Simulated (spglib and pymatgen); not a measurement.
**WO3 structure problem**

An unreduced description of a crystal follows.

```xyz
40
Lattice="-12.0635 0.0000 3.9450 12.0635 12.0635 -3.9450 -12.0635 0.0000 0.0000" Properties=species:S:1:pos:R:3 pbc="T T T"
O     -7.6793     7.7700     0.6160
O    -12.0622     1.7382     0.6477
O     -7.7803    11.9805    -1.3807
O     -4.3595    10.4107    -1.3005
O     -2.5383     2.6290     0.6160
O      2.7133     8.5596    -1.3005
O    -18.9183     3.4534     2.6957
O     -3.3184     4.3789    -1.3807
O    -10.3235     6.9220     0.6852
O      0.1024     5.9487    -1.3005
O     -4.2917     6.0165     0.5785
O      3.4935    10.3096    -3.2973
O     -0.8231     9.4852    -1.4320
O    -11.0114     9.4463     0.6020
O     -6.8160     5.3286     0.6617
O    -13.7110     5.1686     0.6477
O     -5.1396     8.6607     0.6477
O     -8.7300     3.4146     0.6617
O     -0.8619    11.3603    -3.3430
O     -9.4180     0.8903     0.5785
O    -12.8477     7.6100     0.6020
O     -6.8937     1.5783     0.6617
O    -10.3912     2.5279     2.5643
O     -5.9293     6.9898    -1.3807
O      6.0331    11.2003    -3.3290
O      8.6773    12.0483    -3.2598
O     -4.9797     3.4923     0.6617
O    -11.1714     4.2778     0.6160
O     -2.6982     9.5240     0.6020
O    -13.8121     0.9581     2.6444
W    -13.8144     0.9566     0.8860
W      7.7054    10.4130    -3.0590
W     -3.3199     4.3812     0.3778
W    -11.9588     5.9502     0.8860
W    -10.3898     2.5256     0.3778
W      4.2809    11.9819    -3.5672
W     -9.3516     8.5574     0.8860
W     -6.8548     3.4534     0.9414
W     -5.9270     6.9884     0.3778
W    -12.8866     9.4852     0.3223
```

**Question.** Determine the space group and list the independent atoms.

**Answer.** Tetragonal, point group -42m, Pearson symbol tP40; the primitive cell holds 40 atoms. Sites, in one of the equivalent choices of origin:

Space group P-42₁m (No. 113); a = b = 12.0635 Å, c = 3.9450 Å, α = β = γ = 90.00°

```csv
atom,site,symmetry,x,y,z
W,2c,2.mm,0.5000,0.0000,0.4215
W,8f,1,0.2070,0.0769,0.5644
O,2c,2.mm,0.0000,0.5000,0.0232
O,8f,1,0.2068,0.0767,0.0102
O,4e,..m,0.2875,0.2125,0.5135
O,8f,1,0.3446,0.0032,0.4924
O,8f,1,0.0683,0.1422,0.4960
```

Structure: Materials Project mp-733506, relaxed with DFT. By spglib and pymatgen, symprec 0.01 Å.
